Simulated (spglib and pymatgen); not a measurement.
Space group R3, hexagonal axes (No. 146); a = 5.286 Å, b = 5.286 Å, c = 14.240 Å, α = 90.00°, β = 90.00°, γ = 120.00°

```
atom  site  symmetry       x       y       z
----  ----  --------  ------  ------  ------
In      3a        3.  0.0000  0.0000  0.2057
Ni      3a        3.  0.0000  0.0000  0.9984
Ni      3a        3.  0.0000  0.0000  0.4932
Sb      3a        3.  0.0000  0.0000  0.6959
O       9b         1  0.3185  0.0105  0.0944
O       9b         1  0.0355  0.6516  0.2667
```

**Question.** Generate every atomic position in the conventional cell.

**Answer.** 30 atoms, in fractional coordinates:

| atom | x | y | z |
|---|---|---|---|
| In | 0.0000 | 0.0000 | 0.2057 |
| In | 0.3333 | 0.6667 | 0.8724 |
| In | 0.6667 | 0.3333 | 0.5390 |
| Ni | 0.0000 | 0.0000 | 0.9984 |
| Ni | 0.3333 | 0.6667 | 0.6651 |
| Ni | 0.6667 | 0.3333 | 0.3317 |
| Ni | 0.0000 | 0.0000 | 0.4932 |
| Ni | 0.3333 | 0.6667 | 0.1599 |
| Ni | 0.6667 | 0.3333 | 0.8265 |
| Sb | 0.0000 | 0.0000 | 0.6959 |
| Sb | 0.3333 | 0.6667 | 0.3626 |
| Sb | 0.6667 | 0.3333 | 0.0292 |
| O | 0.0253 | 0.3482 | 0.7611 |
| O | 0.3185 | 0.0105 | 0.0944 |
| O | 0.3228 | 0.9747 | 0.7611 |
| O | 0.3587 | 0.0148 | 0.4277 |
| O | 0.6518 | 0.6772 | 0.7611 |
| O | 0.6562 | 0.6413 | 0.4277 |
| O | 0.6920 | 0.6815 | 0.0944 |
| O | 0.9852 | 0.3438 | 0.4277 |
| O | 0.9895 | 0.3080 | 0.0944 |
| O | 0.0151 | 0.7172 | 0.6000 |
| O | 0.0355 | 0.6516 | 0.2667 |
| O | 0.2828 | 0.2978 | 0.6000 |
| O | 0.3484 | 0.3839 | 0.2667 |
| O | 0.3688 | 0.3183 | 0.9334 |
| O | 0.6161 | 0.9645 | 0.2667 |
| O | 0.6817 | 0.0506 | 0.9334 |
| O | 0.7022 | 0.9849 | 0.6000 |
| O | 0.9494 | 0.6312 | 0.9334 |

Structure: Materials Project mp-1078367, relaxed with DFT. Worked out with spglib and pymatgen to 0.01 Å.
